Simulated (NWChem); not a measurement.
System: tetraantimony (Sb₄); SMILES [Sb]12[Sb]3[Sb]1[Sb]23

NWChem printed, in part:

```
             Northwest Computational Chemistry Package (NWChem) 7.3.0
             --------------------------------------------------------

 C1  symmetry detected

                             Geometry "geometry" -> ""
                             -------------------------

 Output coordinates in angstroms (scale by  1.889725989 to convert to a.u.)

  No.       Tag          Charge          X              Y              Z
 ---- ---------------- ---------- -------------- -------------- --------------
    1 Sb                  51.0000     1.21318463     1.21573082    -0.23386492
    2 Sb                  51.0000     0.72324400    -1.57007794    -0.12763797
    3 Sb                  51.0000    -0.70723022     0.18431474     1.57173082
    4 Sb                  51.0000    -1.22919842     0.17003238    -1.21022792

 Effective nuclear repulsion energy (a.u.)    2917.5761993535

 Summary of "ao basis" -> "ao basis" (spherical)
 ------------------------------------------------------------------------------
       Tag                 Description            Shells   Functions and Types
 ---------------- ------------------------------  ------  ---------------------
 Sb                        def2-svpd                12       32   5s4p3d

            General Information
            -------------------
          SCF calculation type: DFT
          Wavefunction type:  closed shell.
          No. of atoms     :     4
          No. of electrons :    92
           Alpha electrons :    46
            Beta electrons :    46
          Charge           :     0
          Spin multiplicity:     1
          Use of symmetry is: off; symmetry adaption is: off
          Maximum number of iterations: 200
          AO basis - number of functions:   128
                     number of shells:    48
          Convergence on energy requested:  1.00D-06
          Convergence on density requested:  1.00D-05
          Convergence on gradient requested:  5.00D-04

              XC Information
              --------------
          PerdewBurkeErnzerhof Exchange Functional  1.000
            Perdew 1991 LDA Correlation Functional  1.000 local
           PerdewBurkeErnz. Correlation Functional  1.000 non-local

             Grid Information
             ----------------
          Grid used for XC integration:  medium
          Radial quadrature: Mura-Knowles
          Angular quadrature: Lebedev.
          Tag              B.-S. Rad. Rad. Pts. Rad. Cut. Ang. Pts.
          ---              ---------- --------- --------- ---------
          Sb                  1.45      123          12.0       590
          Grid pruning is: on
          Number of quadrature shells:   492
          Spatial weights used:  Erf1

      Superposition of Atomic Density Guess
      -------------------------------------

 Sum of atomic energies:       -1110.43393949

      Non-variational initial energy
      ------------------------------

 Total energy =    -957.628238
 1-e energy   =   -2863.960358
 2-e energy   =    1312.945803
 HOMO         =      -0.219318
 LUMO         =      -0.009611

   convergence    iter        energy       DeltaE   RMS-Dens  Diis-err
 ---------------- ----- ----------------- --------- --------- ---------
 d= 0,ls=0.0,diis     1   -961.1015931839 -1.55D+03  1.54D-02  2.77D-01
 d= 0,ls=0.0,diis     2   -961.1082233751 -6.63D-03  6.34D-03  2.06D-01
 d= 0,ls=0.0,diis     3   -961.1424087819 -3.42D-02  1.67D-03  4.39D-02
 d= 0,ls=0.0,diis     4   -961.1499419723 -7.53D-03  1.07D-04  3.03D-05
 d= 0,ls=0.0,diis     5   -961.1499461450 -4.17D-06  2.05D-05  1.27D-06
 d= 0,ls=0.0,diis     6   -961.1499463020 -1.57D-07  3.59D-06  3.62D-08

         Total DFT energy =     -961.149946302010
      One electron energy =    -2865.895032908567
           Coulomb energy =     1388.972856591508
    Exchange-Corr. energy =      -77.614086577790
 Nuclear repulsion energy =      593.386316592839

 Numeric. integr. density =       92.000000228970

                       DFT Final Molecular Orbital Analysis
                       ------------------------------------

 Vector   44  Occ=2.000000D+00  E=-2.297262D-01
              MO Center= -7.6D-02,  1.6D-02,  4.5D-02, r^2= 5.6D+00
   Bfn.  Coefficient  Atom+Function         Bfn.  Coefficient  Atom+Function
  ----- ------------  ---------------      ----- ------------  ---------------
    46      0.290207  2 Sb pz                14      0.285014  1 Sb pz
   108     -0.276927  4 Sb px                67     -0.231630  3 Sb s
   111     -0.217439  4 Sb px                76      0.208981  3 Sb px
    49      0.190017  2 Sb pz                17      0.185943  1 Sb pz
    99      0.178635  4 Sb s                 81     -0.169084  3 Sb pz

 Vector   45  Occ=2.000000D+00  E=-1.991435D-01
              MO Center= -4.7D-05,  3.1D-05,  2.6D-05, r^2= 5.5D+00
   Bfn.  Coefficient  Atom+Function         Bfn.  Coefficient  Atom+Function
  ----- ------------  ---------------      ----- ------------  ---------------
    44      0.247054  2 Sb px                76     -0.246681  3 Sb px
   109      0.207346  4 Sb py                14     -0.201906  1 Sb pz
    47      0.193120  2 Sb px                79     -0.192823  3 Sb px
    13     -0.172974  1 Sb py               110      0.166112  4 Sb pz
   112      0.162078  4 Sb py                17     -0.157826  1 Sb pz

 Vector   46  Occ=2.000000D+00  E=-1.991434D-01
              MO Center=  1.2D-06, -1.4D-05, -2.1D-06, r^2= 5.5D+00
   Bfn.  Coefficient  Atom+Function         Bfn.  Coefficient  Atom+Function
  ----- ------------  ---------------      ----- ------------  ---------------
    46      0.266859  2 Sb pz                77     -0.262367  3 Sb py
    14     -0.215389  1 Sb pz               109      0.211912  4 Sb py
    49      0.208600  2 Sb pz                80     -0.205086  3 Sb py
    17     -0.168365  1 Sb pz                12     -0.164938  1 Sb px
   112      0.165647  4 Sb py               108      0.161072  4 Sb px

 Vector   47  Occ=0.000000D+00  E=-7.531131D-02
              MO Center=  4.1D-01, -8.6D-02, -2.9D-01, r^2= 6.9D+00
   Bfn.  Coefficient  Atom+Function         Bfn.  Coefficient  Atom+Function
  ----- ------------  ---------------      ----- ------------  ---------------
    44      0.362444  2 Sb px                47      0.343966  2 Sb px
   109     -0.295174  4 Sb py                12     -0.282691  1 Sb px
    13      0.278705  1 Sb py               112     -0.280091  4 Sb py
    15     -0.268280  1 Sb px                16      0.264480  1 Sb py
    45      0.166293  2 Sb py                48      0.157804  2 Sb py

 Vector   48  Occ=0.000000D+00  E=-7.530871D-02
              MO Center=  2.0D-02, -1.6D-01,  2.1D-01, r^2= 7.1D+00
   Bfn.  Coefficient  Atom+Function         Bfn.  Coefficient  Atom+Function
  ----- ------------  ---------------      ----- ------------  ---------------
    77      0.370104  3 Sb py                46      0.363165  2 Sb pz
    80      0.351209  3 Sb py                49      0.344643  2 Sb pz
    14     -0.281767  1 Sb pz               109     -0.269158  4 Sb py
    17     -0.267383  1 Sb pz               112     -0.255433  4 Sb py
    74     -0.128057  3 Sb py                43     -0.125655  2 Sb pz

 Vector   49  Occ=0.000000D+00  E=-7.530628D-02
              MO Center= -4.3D-01,  2.4D-01,  8.2D-02, r^2= 7.0D+00
   Bfn.  Coefficient  Atom+Function         Bfn.  Coefficient  Atom+Function
  ----- ------------  ---------------      ----- ------------  ---------------
    76      0.365101  3 Sb px                79      0.346453  3 Sb px
   110      0.284608  4 Sb pz                14     -0.280229  1 Sb pz
   108     -0.279230  4 Sb px               113      0.270089  4 Sb pz
    17     -0.265952  1 Sb pz               111     -0.264968  4 Sb px
    46     -0.168397  2 Sb pz                78      0.163767  3 Sb pz

     Multipole analysis of the density
     ---------------------------------

     L   x y z        total         alpha         beta         nuclear
     -   - - -        -----         -----         ----         -------
     0   0 0 0      0.000000    -46.000000    -46.000000     92.000000

     1   1 0 0     -0.000858     -0.000429     -0.000429      0.000000
     1   0 1 0      0.000332      0.000166      0.000166     -0.000000
     1   0 0 1      0.000400      0.000200      0.000200      0.000000

     2   2 0 0    -74.910603   -201.970753   -201.970753    329.030903
     2   1 1 0     -0.000004     -0.000002     -0.000002     -0.000000
     2   1 0 1     -0.000041     -0.000020     -0.000020     -0.000000
     2   0 2 0    -74.911403   -201.972258   -201.972258    329.033113
     2   0 1 1      0.000048      0.000024      0.000024      0.000000
     2   0 0 2    -74.909741   -201.969150   -201.969150    329.028559

            General Information
            -------------------
          SCF calculation type: DFT
          Wavefunction type:  closed shell.
          No. of atoms     :     4
          No. of electrons :    92
           Alpha electrons :    46
            Beta electrons :    46
          Charge           :     0
          Spin multiplicity:     1
          Use of symmetry is: off; symmetry adaption is: off
          Maximum number of iterations: 200
          AO basis - number of functions:   128
                     number of shells:    48
          Convergence on energy requested:  1.00D-06
          Convergence on density requested:  1.00D-05
          Convergence on gradient requested:  5.00D-04

[...]

                         DFT ENERGY GRADIENTS

    atom               coordinates                        gradient
                 x          y          z           x          y          z
   1 Sb      2.292587   2.297398  -0.441941   -0.007307  -0.007325   0.001408
   2 Sb      1.366733  -2.967017  -0.241201   -0.004356   0.009460   0.000768
   3 Sb     -1.336471   0.348304   2.970141    0.004260  -0.001110  -0.009463
   4 Sb     -2.322848   0.321315  -2.286999    0.007403  -0.001025   0.007286
```

Level: PBE/def2-SVPD with def2 effective core potentials on Sb. The geometry was optimised at PBE0/def2-SVP. Not confirmed as a minimum by frequencies. def2 effective core potentials on Sb; no spin-orbit coupling.

Question: Which NWChem input produces such a log?

Answer: Several could match; the one computed here: the input that was run:
```
start job
memory heap 200 mb stack 900 mb global 1100 mb
geometry units angstroms noautoz
  Sb     0.872960     1.166230    -0.939340
  Sb    -0.716721    -1.172862    -1.056042
  Sb     1.087650    -0.793644     1.091618
  Sb    -1.243890     0.800276     0.903763
end
basis spherical
  * library def2-svpd
end
ecp
  Sb library def2-ecp
end
dft
  xc xpbe96 cpbe96
  iterations 200
end
task dft gradient
```
